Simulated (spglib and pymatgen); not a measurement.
Space group Pnma (No. 62); a = 5.586 Å, b = 7.970 Å, c = 5.652 Å, α = β = γ = 90.00°

| atom | site | symmetry | x | y | z |
|---|---|---|---|---|---|
| Sr | 4c | .m. | 0.0244 | 0.2500 | 0.4967 |
| Os | 4a | -1 | 0.0000 | 0.0000 | 0.0000 |
| O | 4c | .m. | 0.0058 | 0.7500 | 0.0695 |
| O | 8d | 1 | 0.2839 | 0.0345 | 0.2170 |

Question: Decompose the zone-centre vibrations into irreducible representations and say which are IR or Raman active.

Answer: Point group mmm, 20 atoms in the primitive cell, 60 modes. Γ = 7Ag + 5B1g + 7B2g + 5B3g + 8Au + 10B1u + 8B2u + 10B3u. Acoustic: B1u + B2u + B3u. IR active: 9B1u + 7B2u + 9B3u. Raman active: 7Ag + 5B1g + 7B2g + 5B3g. Silent: 8Au. (Labels as in phonopy's character tables, standard setting.)

Question: State what symmetry allows for the dielectric, piezoelectric and elastic tensors.

Answer: Point group: mmm
Centre of inversion: yes
Chiral (Sohncke) group: no
Spontaneous polarisation: forbidden
Dielectric tensor: 3 independent; non-zero ε11, ε22, ε33
Piezoelectric tensor: all zero
Elastic tensor: 9 independent; non-zero C11, C12, C13, C22, C23, C33, C44, C55, C66

(Cartesian frame: a along x, b in the xy plane; Voigt indices.)

Coordinates from mp-1105153 of the Materials Project (computed, not measured). By spglib and pymatgen, symprec 0.01 Å.
